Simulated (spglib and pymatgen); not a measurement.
Space group C2/m (No. 12); a = 38.5069 Å, b = 3.8744 Å, c = 11.1715 Å, α = γ = 90.00°, β = 91.34°

| atom | site | symmetry | x | y | z |
|---|---|---|---|---|---|
| Sm | 4i | m | 0.1047 | 0.0000 | 0.0126 |
| Sm | 4i | m | 0.3669 | 0.0000 | 0.3475 |
| Lu | 4i | m | 0.2978 | 0.5000 | 0.0584 |
| Lu | 4i | m | 0.4617 | 0.0000 | 0.2707 |
| Lu | 4i | m | 0.1577 | 0.5000 | 0.3015 |
| Lu | 4i | m | 0.2636 | 0.0000 | 0.3520 |
| Lu | 4i | m | 0.0697 | 0.0000 | 0.3607 |
| Lu | 2a | 2/m | 0.0000 | 0.0000 | 0.0000 |
| S | 4i | m | 0.0878 | 0.0000 | 0.7533 |
| S | 4i | m | 0.1890 | 0.0000 | 0.6912 |
| S | 4i | m | 0.2803 | 0.0000 | 0.5895 |
| S | 4i | m | 0.4449 | 0.0000 | 0.4936 |
| S | 4i | m | 0.1348 | 0.0000 | 0.4538 |
| S | 4i | m | 0.0929 | 0.5000 | 0.2122 |
| S | 4i | m | 0.4529 | 0.0000 | 0.0309 |
| S | 4i | m | 0.3506 | 0.0000 | 0.0925 |
| S | 4i | m | 0.1687 | 0.0000 | 0.1512 |
| S | 4i | m | 0.0079 | 0.0000 | 0.2403 |
| S | 4i | m | 0.2550 | 0.0000 | 0.1195 |

Problem. Do the factor-group analysis of the Γ-point phonons.

Solution. Point group 2/m, 37 atoms in the primitive cell, 111 modes. Γ = 36Ag + 18Bg + 19Au + 38Bu. Acoustic: Au + 2Bu. IR active: 18Au + 36Bu. Raman active: 36Ag + 18Bg. Silent: none. (Labels as in phonopy's character tables, standard setting.)

Coordinates from mp-1201126 of the Materials Project (computed, not measured). By spglib and pymatgen, symprec 0.01 Å.
